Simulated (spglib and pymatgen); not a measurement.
## CaWN$_{3}$ in C2/m

Space group C2/m (No. 12); a = 14.4508 Å, b = 3.6300 Å, c = 5.7969 Å, α = γ = 90.00°, β = 106.27°

```csv
atom,site,symmetry,x,y,z
Ca,4i,m,0.0898,0.5000,0.2909
W,4i,m,0.3431,0.5000,0.1254
N,4i,m,0.1298,0.0000,0.5556
N,4i,m,0.0345,0.0000,0.9440
N,4i,m,0.1918,0.5000,0.0208
```

Q: Decompose the zone-centre vibrations into irreducible representations and say which are IR or Raman active.

A: Point group 2/m, 10 atoms in the primitive cell, 30 modes. Γ = 10Ag + 5Bg + 5Au + 10Bu. Acoustic: Au + 2Bu. IR active: 4Au + 8Bu. Raman active: 10Ag + 5Bg. Silent: none. (Labels as in phonopy's character tables, standard setting.)

Coordinates from mp-989616 of the Materials Project (computed, not measured). Worked out with spglib and pymatgen to 0.01 Å.
